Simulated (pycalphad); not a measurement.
An equivalent pycalphad script:

```python
from pycalphad import Database, equilibrium, calculate, variables as v
import numpy as np
db = Database('COST507.tdb')
comps = ['AL', 'SN', 'ZN', 'VA']
phases = ['BCT_A5', 'FCC_A1', 'HCP_ZN', 'LIQUID']
eq = equilibrium(db, comps, phases, {v.X('SN'): 0.1109, v.X('ZN'): 0.0394, v.T: np.arange(1100, 349, -25), v.P: 101325, v.N: 1}, output=['HM', 'SM'])
```

CALPHAD calculation (pycalphad, COST 507 light-alloy database (1999)), 1 atm. These are 1990s assessments: newer ones move some temperatures and phases. Phase fractions are per mole of atoms.

Results at three of the temperatures:

```
T = 1000.00 K, P = 101325 Pa, N = 1 mol of atoms
G = -49284 J/mol, H = 32712 J/mol, S = 82.00 J/(mol K)  (SER reference)
chemical potentials (J/mol): Al -43651, Sn -81067, Zn -81284
phase             fraction      x(Al)      x(Sn)      x(Zn)
LIQUID              1.0000     0.8497     0.1109     0.0394
```

```
T = 800.00 K, P = 101325 Pa, N = 1 mol of atoms
G = -34127 J/mol, H = 16936 J/mol, S = 63.83 J/(mol K)  (SER reference)
chemical potentials (J/mol): Al -30334, Sn -55895, Zn -54664
phase             fraction      x(Al)      x(Sn)      x(Zn)
FCC_A1              0.7855     0.9750     0.0013     0.0237
LIQUID              0.2145     0.3909     0.5122     0.0969
```

```
T = 550.00 K, P = 101325 Pa, N = 1 mol of atoms
G = -19844 J/mol, H = 8097 J/mol, S = 50.80 J/(mol K)  (SER reference)
chemical potentials (J/mol): Al -17856, Sn -31732, Zn -29269
phase             fraction      x(Al)      x(Sn)      x(Zn)
FCC_A1              0.8733     0.9683    9.3e-05     0.0316
LIQUID              0.1267     0.0327     0.8745     0.0928
```

Changes of the phase set, refined by bisection:

```tsv
T (°C)	phases above	phases below
600.5	liquid	fcc + liquid
208.2	fcc + liquid	bct (Sn) + fcc + liquid
203.1	bct (Sn) + fcc + liquid	bct (Sn) + fcc
172.6	bct (Sn) + fcc	bct (Sn) + fcc + hcp (Zn)
```

FCC_A1 is fcc.
